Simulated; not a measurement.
Cartesian coordinates (Å):
```xyz
11

C     -0.9557    -0.5715     0.4914
C     -0.1890     0.4424    -0.2814
O     -0.9080     1.4198    -0.8707
C      1.1383     0.4637    -0.4375
C      1.9786    -0.5178     0.1418
N      2.6678    -1.3090     0.6075
H     -0.2994    -1.3175     0.9297
H     -1.6706    -1.0774    -0.1618
H     -1.5153    -0.0853     1.2940
H     -1.8463     1.3049    -0.6924
H      1.5994     1.2477    -1.0207
```
Charge 0, multiplicity 1.

These are frozen-core CCSD(T)/cc-pVTZ // CAM-B3LYP-D3(BJ)/def2-TZVP run with values and carry that method's errors.

* **HF energy**: -283.77732 Ha
* **MP2 correlation energy**: -1.06351 Ha

Q: Estimate the CCSD correlation energy, the (T) correction, the total energy and the T1 diagnostic.

A: 
```yaml
CCSD correlation energy: -1.08511 Ha
"(T) correction": -0.05148 Ha
CCSD(T) total energy: -284.91391 Ha
T1 diagnostic: 0.013
```
